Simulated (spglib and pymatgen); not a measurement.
Space group Pnma (No. 62); a = 4.988 Å, b = 3.816 Å, c = 7.144 Å, α = β = γ = 90.00°

```json
[
 {"atom": "Co", "site": "4c", "symmetry": ".m.", "x": "0.1742", "y": "0.7500", "z": "0.4375"},
 {"atom": "Co", "site": "4c", "symmetry": ".m.", "x": "0.4625", "y": "0.2500", "z": "0.2764"},
 {"atom": "Ge", "site": "4c", "symmetry": ".m.", "x": "0.2037", "y": "0.7500", "z": "0.1050"}
]
```

In the conventional cell, repeated periodically, the Ge atom at (0.2037, 0.7500, 0.1050) of the first cell is removed; no atom relaxes.

Give the symmetry of the changed crystal and its independent sites.

Monoclinic, point group m (order 2, from 8), Pearson symbol mP11. (No energy is implied.) Sites in one of the equivalent settings:

Space group Pm (No. 6); a = 4.9885 Å, b = 3.8163 Å, c = 7.1442 Å, α = 90.00°, β = 90.00°, γ = 90.00°

```
atom  site  symmetry       x       y       z
----  ----  --------  ------  ------  ------
Co      1a         m  0.3258  0.0000  0.9375
Co      1b         m  0.6742  0.5000  0.0625
Co      1b         m  0.1742  0.5000  0.4375
Co      1a         m  0.8258  0.0000  0.5625
Co      1a         m  0.9625  0.0000  0.2236
Co      1b         m  0.0375  0.5000  0.7764
Co      1b         m  0.5375  0.5000  0.7236
Co      1a         m  0.4625  0.0000  0.2764
Ge      1a         m  0.2963  0.0000  0.6050
Ge      1b         m  0.7037  0.5000  0.3950
Ge      1a         m  0.7963  0.0000  0.8950
```

The structure is the DFT-relaxed one (GGA, GGA+U or r2SCAN) of Materials Project entry mp-1102616. By spglib and pymatgen, symprec 0.01 Å.
